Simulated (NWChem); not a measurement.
A series in which one site is exchanged, each optimised at PBE0/def2-SVP with NWChem, gas phase unless a solvent is named. For some, no frequency run checked for a minimum. def2 effective core potentials on I; no spin-orbit coupling.

A: [CH3][Al]([F])[I] (CH₃AlFI; site = F)
B: [Cl][Al]([I])[CH3] (CH₃AlClI; site = Cl)
C: [CH3][Al]([I])[I] (CH₃AlI₂; site = I)
D: [CH3][AlH][I] (CH4AlI; site = H)

Q: Rank them by static polarisability, B3LYP/def2-SVPD (bohr³), lowest first.

A: A (73.1), D (78.0), B (88.5), C (112.8)
